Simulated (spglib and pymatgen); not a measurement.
Space group Pnma (No. 62); a = 6.6458 Å, b = 7.0245 Å, c = 4.3774 Å, α = β = γ = 90.00°

| atom | site | symmetry | x | y | z |
|---|---|---|---|---|---|
| Sm | 4c | .m. | 0.3682 | 0.2500 | 0.0658 |
| F | 4c | .m. | 0.0186 | 0.2500 | 0.9252 |
| F | 8d | 1 | 0.1656 | 0.0648 | 0.3940 |

### Question
Which reflections appear in the electron diffraction pattern down [112]?

### Answer
one of each Friedel pair, out to 0.89 1/Å (kinematic intensities, thin crystal, no double diffraction; above 0.5 % of the strongest):

```csv
hkl,g (1/Å),d (Å),I (%)
1 1 -1,0.308,3.243,82
2 0 -1,0.378,2.647,7.2
2 -2 0,0.414,2.414,9.5
1 -3 1,0.507,1.972,100
3 -1 -1,0.526,1.903,39
2 2 -2,0.617,1.621,0.8
1 3 -2,0.643,1.555,15
3 1 -2,0.658,1.520,22
2 -4 1,0.683,1.463,12
4 -2 -1,0.704,1.421,1.9
0 4 -2,0.730,1.370,34
4 0 -2,0.756,1.323,18
4 -4 0,0.829,1.207,23
1 -5 2,0.859,1.164,27
3 -5 1,0.873,1.145,13
5 -1 -2,0.892,1.122,0.9
```

Structure: Materials Project mp-7384, relaxed with DFT. Worked out with spglib and pymatgen to 0.01 Å.
